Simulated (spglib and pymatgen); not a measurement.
The cell below is in an arbitrary setting: basis, origin, orientation and order of atoms are not standard.

```
Y(VSn)6
1.0
    8.04886    -4.44726     5.53390
    8.50306    -6.53048     0.48698
    4.02471     3.09561     2.05827
Sn V Y
6 6 1
Direct
  0.12761   0.37832   0.66868
  0.13124   0.04498   0.33172
  0.96457   0.71165   0.16505
  0.46457   0.71165   0.66505
  0.46819   0.37832   0.32810
  0.63124   0.04498   0.83172
  0.54929   0.37832   0.74700
  0.54651   0.87832   0.74978
  0.54651   0.87832   0.24978
  0.04651   0.37832   0.24978
  0.04929   0.87832   0.74700
  0.04929   0.87832   0.24700
  0.79790   0.37832   0.99839
```

**Question.** Determine the space group and list the independent atoms.

**Answer.** Hexagonal, point group 6/mmm, Pearson symbol hP13; the primitive cell holds 13 atoms. Sites, in one of the equivalent choices of origin:

Space group P6/mmm (No. 191); a = 5.4788 Å, b = 5.4788 Å, c = 9.2287 Å, α = 90.00°, β = 90.00°, γ = 120.00°

| atom | site | symmetry | x | y | z |
|---|---|---|---|---|---|
| Y | 1a | 6/mmm | 0.0000 | 0.0000 | 0.0000 |
| V | 6i | 2mm | 0.5000 | 0.5000 | 0.2486 |
| Sn | 2e | 6mm | 0.0000 | 0.0000 | 0.3297 |
| Sn | 2d | -6m2 | 0.3333 | 0.6667 | 0.5000 |
| Sn | 2c | -6m2 | 0.3333 | 0.6667 | 0.0000 |

Coordinates from mp-1104337 of the Materials Project (computed, not measured). Analysis: spglib and pymatgen, 0.01 Å.
